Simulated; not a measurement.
# Na2Pt (built on the sites of a database entry of Cs2Pt): phonons and vibrational spectra

Wanted: vibrations and spectra of Na2Pt (built on the sites of a database entry of Cs2Pt); the cell is already relaxed. After the zone centre comes a 3×3×2 q mesh on a 9×9×6 k mesh.

Calculated with an electronic-structure code; DFT PBEsol, scalar-relativistic, plane waves, PAW.

The structure was built from a prototype and need not be the compound's stable phase.

## 1. Starting point

The structure is hexagonal, space group P6_3/mmc (No. 194). The conventional cell has a = 4.870 Å, b = 4.870 Å, c = 5.994 Å, α = 90.00°, β = 90.00°, γ = 120.00°. Nearest to Na lie 5 Pt at 2.81 to 3.00 Å and 6 Na at 3.19 Å. Nearest to Na lie 8 Na at 3.00 to 3.19 Å and 6 Pt at 3.19 Å. Nearest to Pt lie 11 Na at 2.81 to 3.19 Å. Farther neighbours are not listed.

## 2. Modes at Γ

The cell comes from relaxations at this level that are not shown. The zone centre comes first: it holds the modes that light can see, as far as symmetry allows. No field response is asked, since the mesh shows no gap.

The input, input.yaml:

```yaml
crystal:
  lattice:
    - [4.8696185017, 0.0, 0.0]
    - [-2.4348092508, 4.2172133292, 0.0]
    - [0.0, 0.0, 5.9942405112]
  atoms:
    - { symbol: Na, position: [0.6666666667, 0.3333333333, 0.25] }
    - { symbol: Na, position: [0.3333333333, 0.6666666667, 0.75] }
    - { symbol: Na, position: [0.0, 0.0, 0.0] }
    - { symbol: Na, position: [0.0, 0.0, 0.5] }
    - { symbol: Pt, position: [0.6666666667, 0.3333333333, 0.75] }
    - { symbol: Pt, position: [0.3333333333, 0.6666666667, 0.25] }
kpoints:
  mp_grid: { grid: [9, 9, 6] }
hamiltonian:
  xc: pbesol
scf:
  occupations: { method: methfessel_paxton, width: 0.2 }
output:
  eigenvalues: true
phonons:
  method: dfpt
```

Command:

```bash
$ dft run input.yaml --threads 8 --pin off --max-ram 14336MiB --backend cpu --events-out ev --progress --plain --runs-dir out
```

Numbers of over 12 decimals in the logs are rounded to 6 here.

Output:

```text
Engine: dft, aarch64-unknown-linux-gnu
Pseudopotentials: kind: paw
Pseudopotential: Na, paw, valence charge 9, recommended cutoff 420 eV (normal), Na.paw
Pseudopotential: Pt, paw, valence charge 18, recommended cutoff 420 eV (normal), Pt.paw
Functional definition: PBEsol
  exchange = pbesol_x
  correlation = pbesol_c
Crystal: 6 atoms, lattice volume = 123.099 Å³
Basis set: ecut = 420 eV, 2415 PW (Γ), exchange–correlation on 72×72×96 points (8 copies of the dense FFT grid, shifted against one another)
Bands: 44, of which v1, the nominal top of the filled ones, is band 36 counted from 1 (35 counted from 0)
Symmetry: 24 space group operations
k-points: 140 of 486 (irreducible under 2 space group operations, time reversal used)
Non-local potential: Na, projectors of the file, l = 0: 3, l = 1: 2, l = 2: 1
Non-local potential: Pt, projectors of the file, l = 0: 3, l = 1: 2, l = 2: 2, l = 3: 1
PAW form: soft (Blöchl's): semilocal exchange-correlation on the pseudo side does not see the compensation charge
PAW frozen core: Na, regenerated for the run's functional, and the local potential with it (the file was generated under x = pbe(κ = 0.804, μ = 0.219515), c = pbe(β = 0.066725))
PAW frozen core: Pt, regenerated for the run's functional, and the local potential with it (the file was generated under x = pbe(κ = 0.804, μ = 0.219515), c = pbe(β = 0.066725))
PAW one-centre angular grid: Na, 110 points (default); XC on 64 Gauss nodes
PAW one-centre angular grid: Pt, 590 points (default); XC on 64 Gauss nodes
Initial density: superposition of atomic densities (neutral atoms: chi_scale 0, normalization atom), corrected by the library's trained network
Initial wavefunctions: pseudopotential atomic-orbital guess
Functional: x = pbesol(κ = 0.804, μ = 0.123457), c = pbesol(β = 0.046)
SCF iter   1: F=—  HF=-30670.277344 eV  |F-HF|=—  |Δ(HF+E_count)|=         —  Δρ=4.72e-3  dr2=2.85e-2  ethr=1.77e-3  ⟨swp⟩=6.1  Hψ=20076  notcnv=0
preconditioner: auto → Kerker (q_TF=auto, 2.495 Å⁻¹)  [metal: Δε(μ)=0.095 eV  Ē_g=5.933 eV  σ=0.200 eV  W_gap=0.37  n_scr=22 (ndim 8)  ℏωp=16.4 eV  f_vac=0.000  D(μ)=0.24/eV (n_scr^D=0)]
SCF iter   2: F=—  HF=-30670.272667 eV  |F-HF|=—  |Δ(HF+E_count)|=   4.68e-3  S|Δr|=    0.00e0  Δρ=1.85e-3  dr2=3.18e-3  ethr=3.95e-5  ⟨swp⟩=3.0  Hψ=11938  notcnv=0
SCF iter   3: F=—  HF=-30670.272119 eV  |F-HF|=—  |Δ(HF+E_count)|=   5.48e-4  S|Δr|=    0.00e0  Δρ=7.96e-4  dr2=1.10e-3  ethr=4.42e-6  ⟨swp⟩=1.0  Hψ=5797  notcnv=0
SCF iter   4: F=—  HF=-30670.271925 eV  |F-HF|=—  |Δ(HF+E_count)|=   1.94e-4  S|Δr|=    0.00e0  Δρ=2.58e-4  dr2=1.46e-4  ethr=1.53e-6  ⟨swp⟩=1.9  Hψ=6080  notcnv=0
SCF iter   5: F=—  HF=-30670.271896 eV  |F-HF|=—  |Δ(HF+E_count)|=   2.89e-5  S|Δr|=    0.00e0  Δρ=1.22e-4  dr2=2.42e-5  ethr=2.03e-7  ⟨swp⟩=3.0  Hψ=11096  notcnv=0
SCF iter   6: F=—  HF=-30670.271899 eV  |F-HF|=—  |Δ(HF+E_count)|=   3.22e-6  S|Δr|=    0.00e0  Δρ=3.17e-5  dr2=2.10e-6  ethr=3.37e-8  ⟨swp⟩=2.0  Hψ=6360  notcnv=0
SCF iter   7: F=—  HF=-30670.271897 eV  |F-HF|=—  |Δ(HF+E_count)|=   1.84e-6  S|Δr|=    0.00e0  Δρ=1.38e-5  dr2=3.96e-7  ethr=2.91e-9  ⟨swp⟩=2.8  Hψ=10322  notcnv=0
SCF iter   8: F=—  HF=-30670.271897 eV  |F-HF|=—  |Δ(HF+E_count)|=   1.29e-7  S|Δr|=    0.00e0  Δρ=6.40e-6  dr2=6.21e-8  ethr=5.50e-10  ⟨swp⟩=2.0  Hψ=9462  notcnv=0
SCF iter   9: F=—  HF=-30670.271897 eV  |F-HF|=—  |Δ(HF+E_count)|=   2.02e-8  S|Δr|=    0.00e0  Δρ=2.48e-6  dr2=1.27e-8  ethr=8.63e-11  ⟨swp⟩=2.0  Hψ=10527  notcnv=0
SCF iter  10: F=—  HF=-30670.271897 eV  |F-HF|=—  |Δ(HF+E_count)|=   1.64e-9  S|Δr|=    0.00e0  Δρ=1.02e-6  dr2=1.50e-9  ethr=1.76e-11  ⟨swp⟩=2.0  Hψ=7421  notcnv=0
SCF iter  11: F=—  HF=-30670.271897 eV  |F-HF|=—  |Δ(HF+E_count)|=  2.87e-10  S|Δr|=    0.00e0  Δρ=2.70e-7  dr2=1.40e-10  ethr=2.09e-12  ⟨swp⟩=2.7  Hψ=11300  notcnv=0
SCF iter  12: F=—  HF=-30670.271897 eV  |F-HF|=—  |Δ(HF+E_count)|=  3.64e-12  S|Δr|=    0.00e0  Δρ=8.80e-8  dr2=1.19e-11  ethr=1.00e-12  ⟨swp⟩=1.0  Hψ=5797  notcnv=0
SCF iter  13: F=-30670.271897 eV  HF=-30670.271897 eV  |F-HF|=0.00e0  |Δ(HF+E_count)|=    0.00e0  S|Δr|=    0.00e0  Δρ=2.30e-8  dr2=6.16e-13  ethr=1.00e-12  ⟨swp⟩=9.4  Hψ=28001  notcnv=0
SCF 1 converged in 13 iterations: F = -30670.271897 eV  dr2 = 6.16e-13
  greatest PAW one-centre occupation: 1.000 electrons in one spin orbital (limit 2), on the Pt atom at site 5 (counted from 0), in its partial waves of l = 0
DFPT response loops at Γ: preconditioner auto → Kerker (q_TF=auto, 2.495 Å⁻¹) (partly filled bands, converged f_vac=0.000); β = 1.00, the filter's whole step (`scf.mixing.beta` (0.50) is not read by the response loops under this deck's `scf.mixing.preconditioner`; to damp them name `kerker` or `kerker_dos`, under which they read `scf.mixing.beta`, and type it under 1.00, their step now; both keys bind the ground state too); Broyden in place of MSR1
SCF converged after 13 iterations
Stability not checked: this state was not tested for a lower state beside it, because cold or Methfessel-Paxton smearing, or corrected tetrahedra, fill the levels in a way that the test cannot read (fill_not_monotonic; see scf.lower_state_search)
Free energy (F): -30670.271897 eV
Harris-Foulkes:  -30670.271897 eV  (|F-HF|=0.00e0)
Internal energy: -30670.279719 eV  (E = F + TS)
E sigma→0 (E₀):  -30670.273853 eV
Entropy (-TS):   0.007822 eV (1.304 meV/atom)
Fermi energy:    7.217789 eV
--- Per-component energies (eV) ---
  E_band       = -1462.901179
  E_kinetic    = 1769.329267
  E_local      = -9464.912317  (includes V_loc(G=0)·N_el)
  E_nonlocal   = 875.943864
  E_hartree    = 3451.659441
  E_xc         = -673.274285
  E_vxc        = -801.953338  (∫ρ·V_xc dr)
  E_paw        = -19649.885720  (= ΣΔE_a)
  E_vpaw       = -744.627865  (= ΣTr[D̂ρ^β])
  E_aug_tail   = 0.000277  (compensation charges beyond the density's cutoff)
  E_ewald      = -6979.932984
  E_core_change = 0.792737  (= ΣΔE_core)
  E_smearing   = 0.007822  (= −TS)
  E_closure    = -0.000000  (closes the sum)
  Σ components = -30670.271897   (vs F -30670.271897, Δ=0.00e0)
--- Band table (eV; the first three rows and the last of 140) ---
  k-point 0: bands = [... 32 lower, 6.2707, 6.5875, 6.5875, 7.3084, 7.9159, 11.4010, 11.4010, 12.6474, ... 4 higher]
  k-point 1: bands = [... 32 lower, 6.2565, 6.5701, 6.5935, 6.5935, 9.0280, 11.4893, 11.4893, 12.5874, ... 4 higher]
  k-point 2: bands = [... 32 lower, 6.3120, 6.3120, 6.5688, 6.5688, 10.5872, 11.7369, 11.7369, 12.3940, ... 4 higher]
  k-point 139: bands = [... 32 lower, 6.3477, 6.3477, 6.6996, 6.6996, 8.4446, 8.4446, 9.9109, 9.9109, ... 4 higher]
--- Phonons (Γ-DFPT): 6 representative perturbations + reference, on 140 of 486 k-points (Σ response iterations 23) ---
  k mesh reduced under 2 symmetry operations, with k and −k counted as one. Each operation leaves every solved perturbation unchanged. A smaller set is not used because it would not reduce the number of displacements times k-points to solve
  ASR residual: 2.198e-5 → 0.000e0 eV/Å²; symmetrization residual: 7.672e-6 eV/Å²
  ASR residual per site (eV/Å²): 2.20e-5 2.20e-5 2.16e-5 2.16e-5 1.27e-5 1.27e-5
  Γ frequencies (cm⁻¹): -36.96 0.00 0.00 0.00 40.10 40.10 106.53 122.47 122.47 129.03 129.03 155.39 157.37 211.54 211.54 225.05 225.05 230.19
  non-analytic LO–TO correction: not included (Born effective charges unavailable; polar crystals: no LO–TO splitting at Γ)
```

Elapsed: 81 s, on 8 threads of Arm Neoverse V2, shared host; peak memory 2.2 GiB; 10 min of CPU time.

In the SCF lines HF is the Harris–Foulkes energy and dr2 the Hartree energy of the density residual, in eV; the loop may stop once dr2 is under the threshold and the program's other checks hold. Hψ counts applications of the Hamiltonian.

This step gave:

| Property | Result |
| --- | --- |
| volume per atom | 20.52 Å³ |
| gap on the k-mesh | 0 eV |
| sum-rule residual before enforcement | 2.20e-5 eV/Å² |
| point group | 6/mmm |
| highest optical mode at the zone centre (no LO-TO term) | 230.2 cm⁻¹ |
| lowest optical zone-centre mode | -36.96 cm⁻¹ |

Patterns of degenerate modes are one choice out of their space. The modes at Γ (shares of kinetic energy by element, %) (negative means imaginary):

```csv
mode,frequency (cm⁻¹),symmetry,Na %,Pt %
1,-37.0,B1g,10,90
2,0.0,acoustic,19,81
3,0.0,acoustic,19,81
4,0.0,acoustic,19,81
5,40.1,E2g,5,95
6,40.1,E2g,5,95
7,106.5,A2u,85,15
8,122.5,E2u,100,0
9,122.5,E2u,100,0
10,129.0,E1u,84,16
11,129.0,E1u,84,16
12,155.4,B1g,90,10
13,157.4,A2u,96,4
14,211.5,E2g,95,5
15,211.5,E2g,95,5
16,225.1,E1u,97,3
17,225.1,E1u,97,3
18,230.2,B2u,100,0
```

Displacements in mode 1 (-37.0 cm⁻¹), the largest set to 1:
```
Na1  0.00  0.00 -0.97
Na2  0.00  0.00  0.97
Na3  0.00  0.00  0.00
Na4  0.00  0.00  0.00
Pt5  0.00  0.00 -1.00
Pt6  0.00  0.00  1.00
```

Displacements in mode 15 (211.5 cm⁻¹), the largest set to 1:
```
Na1  1.00  0.00  0.00
Na2 -1.00  0.00  0.00
Na3  0.00  0.00  0.00
Na4  0.00  0.00  0.00
Pt5  0.08  0.00  0.00
Pt6 -0.08  0.00  0.00
```

Before it was imposed, the acoustic sum rule was missed by 2.2e-5 eV/Å². Small misses are needed for a sound result but don't prove that mesh and cutoff are converged. The lowest optical mode is imaginary, 37.0i cm⁻¹, so the energy falls along it.

(Continued in part 2 of 2.)

[Logs are printed without paths, hosts, clocks, repeated set-up lines and the standing remarks that a program may print on its own settings, such as how far it seeks lower states.]

[Hosts, paths, dates, database ids (printed as entryN), source tags and the programs' standing remarks are cut or masked in the printed files.]
